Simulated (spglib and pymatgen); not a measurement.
## Ba$_{6}$In$_{2}$NF structure problem

The cell below is in an arbitrary setting: basis, origin, orientation and order of atoms are not standard.

```yaml
crystal:
  lattice:
    - [5.63605, 5.63605, 11.27210]
    - [5.63605, 0.00000, 5.63605]
    - [0.00000, 5.63605, -5.63605]
  atoms:
    - { symbol: Ba, position: [0.88707, 0.02871, 0.65310] }
    - { symbol: Ba, position: [0.88707, 0.02871, 0.16970] }
    - { symbol: Ba, position: [0.40367, 0.99551, 0.65310] }
    - { symbol: Ba, position: [0.40367, 0.51211, 0.65310] }
    - { symbol: Ba, position: [0.40367, 0.51211, 0.16970] }
    - { symbol: Ba, position: [0.88707, 0.54531, 0.16970] }
    - { symbol: F, position: [0.14537, 0.77041, 0.91140] }
    - { symbol: In, position: [0.89537, 0.52041, 0.66140] }
    - { symbol: In, position: [0.39537, 0.02041, 0.16140] }
    - { symbol: N, position: [0.64537, 0.27041, 0.41140] }
```

### Question
Find the space group, the conventional cell and the occupied Wyckoff positions.

### Answer
Cubic, point group m-3m, Pearson symbol cF40; the primitive cell holds 10 atoms. Sites, in one of the equivalent choices of origin:

Space group Fm-3m (No. 225); a = b = c = 11.2721 Å, α = β = γ = 90.00°

```tsv
atom	site	symmetry	x	y	z
Ba	24e	4m.m	0.0000	0.0000	0.2417
In	8c	-43m	0.2500	0.2500	0.2500
N	4a	m-3m	0.0000	0.0000	0.0000
F	4b	m-3m	0.5000	0.5000	0.5000
```

Structure: Materials Project mp-996942, relaxed with DFT. (spglib and pymatgen; tolerance 0.01 Å.)
